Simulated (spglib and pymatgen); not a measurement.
```yaml
crystal:
  lattice:
    - [6.84250, 0.00000, 0.00000]
    - [-3.42125, 5.92578, 0.00000]
    - [0.00000, 0.00000, 3.40775]
  atoms:
    - { symbol: Hf, position: [0.40931, 0.40931, 0.50000] }
    - { symbol: Hf, position: [0.00000, 0.59069, 0.50000] }
    - { symbol: Hf, position: [0.59069, 0.00000, 0.50000] }
    - { symbol: Al, position: [0.74994, 0.74994, 0.00000] }
    - { symbol: Al, position: [0.00000, 0.25006, 0.00000] }
    - { symbol: Al, position: [0.25006, 0.00000, 0.00000] }
    - { symbol: Ni, position: [0.66667, 0.33333, 0.00000] }
    - { symbol: Ni, position: [0.33333, 0.66667, 0.00000] }
    - { symbol: Ni, position: [0.00000, 0.00000, 0.50000] }
```

### Question
Give the reciprocal lattice vectors (with 2π) and the volume of the Brillouin zone.

### Answer
rows in 1/Å:
```
0.9183  0.5302  0.0000
0.0000  1.0603  0.0000
0.0000  0.0000  1.8438
```

Zone volume 1.795 Å⁻³.

### Question
How many irreducible k-points remain of a Γ-centred 6×6×10 mesh, with time reversal?

### Answer
42 of 360.

The structure is the DFT-relaxed one (GGA, GGA+U or r2SCAN) of Materials Project entry mp-1078767. (spglib and pymatgen; tolerance 0.01 Å.)
